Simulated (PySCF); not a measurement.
Gas-phase reaction: 2 (CH₃)₂S + 3 C₂H₄O (ethylene oxide) = CS₂ + 3 CH₂ + 3 C₂H₅OH

Method: PySCF energies (xtb for GFN2) plus ideal-gas RRHO corrections (1 bar). S°(298 K) at PBE0/def2-TZVP differs from the NASA 1993 table for C₂H₅OH (-11 J/mol/K); whether the harmonic model or the table's entry is off was not settled. † marks an energy on the PBE0/def2-TZVP geometry and frequencies; other levels use their own. 6-31G* has spherical d functions here. Open shells (unrestricted): CH₂ (multiplicity 3); the rest are closed-shell singlets. GFN2 has no spin-polarisation term. B3LYP is the form with VWN-RPA correlation. No R ln 2 is added for the mirror-image form of C₂H₅OH. The harmonic model lacks anharmonicity and excited electronic states, which grow with temperature; levels with a mode under 35 cm⁻¹ are left out. Internal rotation in (CH₃)₂S, C₂H₅OH is treated as a harmonic vibration of one conformer, which makes the entropy rough.

ΔH° and ΔS° at 298 K: B3LYP/6-31G* 859 kJ, 335 J/K; B3LYP/def2-TZVP† 783 kJ, 339 J/K; GFN2-xTB 1459 kJ, 336 J/K.

**Question.** With the heat capacities included, give log10 K (1 bar) at 500, 600, 1200, 1400, 1600 K from B3LYP/6-31G*, B3LYP/def2-TZVP†, GFN2-xTB.

**Answer.** 
```csv
T (K),B3LYP/6-31G*,B3LYP/def2-TZVP†,GFN2-xTB
500,-71.9,-63.8,-134.6
600,-56.8,-50.0,-109.0
1200,-19.0,-15.5,-45.0
1400,-13.6,-10.6,-35.9
1600,-9.6,-6.9,-29.1
```
